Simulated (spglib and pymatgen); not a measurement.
Space group P-62m (No. 189); a = 8.223 Å, b = 8.223 Å, c = 3.919 Å, α = 90.00°, β = 90.00°, γ = 120.00°

```
atom  site  symmetry       x       y       z
----  ----  --------  ------  ------  ------
Er      3g       m2m  0.6042  0.6042  0.5000
Er      3f       m2m  0.2341  0.2341  0.0000
Co      1b      -62m  0.0000  0.0000  0.5000
Te      2c      -6..  0.3333  0.6667  0.0000
```

The cell is strained by +2 % along [111]; perpendicular directions and fractional coordinates are kept.

Q: Give the symmetry of the changed crystal and its independent sites.

A: Monoclinic, point group m (order 2, from 12), Pearson symbol mS18. (No energy is implied.) Sites in one of the equivalent settings:

Space group Cm (No. 8); a = 8.357 Å, b = 14.243 Å, c = 3.934 Å, α = 90.00°, β = 90.88°, γ = 90.00°

```tsv
atom	site	symmetry	x	y	z
Er	4b	1	0.1979	0.1979	0.5000
Er	2a	m	0.1042	0.5000	0.5000
Er	4b	1	0.3830	0.3830	0.0000
Er	2a	m	0.2341	0.0000	0.0000
Co	2a	m	0.5000	0.5000	0.5000
Te	4b	1	0.0000	0.3333	0.0000
```

Coordinates from mp-1079725 of the Materials Project (computed, not measured). Analysis: spglib and pymatgen, 0.01 Å.
